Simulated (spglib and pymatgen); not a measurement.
Space group Pnnm (No. 58); a = 6.165 Å, b = 6.930 Å, c = 3.489 Å, α = β = γ = 90.00°

| atom | site | symmetry | x | y | z |
|---|---|---|---|---|---|
| Cr | 2a | ..2/m | 0.0000 | 0.0000 | 0.0000 |
| Cl | 4g | ..m | 0.2864 | 0.3632 | 0.0000 |

Question: Describe the stacking of atomic layers parallel to (110) and the surface mesh of an ideal cut.

Answer: Surface mesh 3.489 Å × 9.275 Å, angle 90.0°, area 32.36 Å². The stacking repeats (up to a lateral shift) every 4.606 Å. Layers (atoms within 0.1 Å grouped), per mesh:

```csv
layer,height (Å),atoms,gap to next (Å)
1,0.00,Cl,1.26
2,1.26,Cl,0.35
3,1.61,Cr2,0.35
4,1.97,Cl,1.26
5,3.23,Cl,1.38
```

Structure: Materials Project mp-22857, relaxed with DFT. By spglib and pymatgen, symprec 0.01 Å.
